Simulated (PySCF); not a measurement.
SMILES C(/CC)=C/O[SiH3] (C₄H₁₀OSi) (GFN2-xTB optimised geometry):

```
16

C      1.599    -2.618    -1.600
C      1.073    -1.967    -0.322
C      1.650    -0.599    -0.132
C      0.934     0.508     0.000
O     -0.418     0.508     0.000
Si    -1.518     1.701     0.000
H      2.684    -2.699    -1.569
H      1.324    -2.024    -2.468
H      1.182    -3.616    -1.717
H      1.344    -2.593     0.534
H     -0.014    -1.894    -0.360
H      2.727    -0.522    -0.117
H      1.406     1.476     0.125
H     -1.420     2.499    -1.226
H     -2.727     0.900     0.082
H     -1.325     2.593     1.147
```

Computed with CAM-B3LYP/def2-TZVP (PySCF).

**Question.** What are the frontier orbital energies and the dipole moment?

**Answer.** HOMO-2 -10.93 eV, HOMO-1 -10.32 eV, HOMO -7.87 eV, LUMO 1.09 eV, LUMO+1 1.73 eV; dipole moment 0.63 D.

Meta-Löwdin charges at CAM-B3LYP/def2-TZVP: C1 -0.33, C2 -0.19, C3 -0.17, C4 0.07, O5 -0.58, Si6 0.79, H7 0.10, H8 0.11, H9 0.11, H10 0.11, H11 0.11, H12 0.11, H13 0.10, H14 -0.13, H15 -0.11, H16 -0.13.
